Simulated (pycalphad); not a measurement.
Phase fractions of Ti-13.17Al (wt.%)

Source of the numbers: pycalphad with the COST 507 light-alloy database (1999); pressure 1 atm. These are 1990s assessments: newer ones move some temperatures and phases. Phase fractions are per mole of atoms. Diffusion is slow at the low end, where real alloys seldom reach equilibrium.

```tsv
T (K)	liquid	bcc	hcp	ALM_D019
1350	-	-	1.000	-
1275	-	-	0.621	0.379
1200	-	-	0.292	0.708
1125	-	-	0.121	0.879
1050	-	-	0.031	0.969
975	-	-	-	1.000
825	-	-	-	1.000
750	-	-	0.022	0.978
675	-	-	0.059	0.941
600	-	-	0.097	0.903
525	-	-	0.131	0.869
```

Database names, with the compositions (at.%) that they take in these runs: ALM_D019: Ti 76-79 Al 21-24.
